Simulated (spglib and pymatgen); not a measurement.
```yaml
crystal:
  lattice:
    - [3.23633, -3.34885, 0.00000]
    - [3.23633, 3.34885, 0.00000]
    - [0.00000, 0.00000, 3.07511]
  atoms:
    - { symbol: Fe, position: [0.50000, 0.50000, 0.50000] }
    - { symbol: Sb, position: [0.00000, 0.00000, 0.00000] }
    - { symbol: O, position: [0.30264, 0.30264, 0.00000] }
    - { symbol: O, position: [0.69736, 0.69736, 0.00000] }
    - { symbol: O, position: [0.19291, 0.80709, 0.50000] }
    - { symbol: O, position: [0.80709, 0.19291, 0.50000] }
```

Convert this structure to an XYZ file.


```xyz
6
Lattice="3.2363 -3.3489 0.0000 3.2363 3.3489 0.0000 0.0000 0.0000 3.0751" Properties=species:S:1:pos:R:3 pbc="T T T"
Fe     3.2363     0.0000     1.5376
Sb     0.0000     0.0000     0.0000
O      1.9589     0.0000     0.0000
O      4.5138     0.0000     0.0000
O      3.2363     2.0568     1.5376
O      3.2363    -2.0568     1.5376
```

Coordinates from mp-674490 of the Materials Project (computed, not measured). (spglib and pymatgen; tolerance 0.01 Å.)
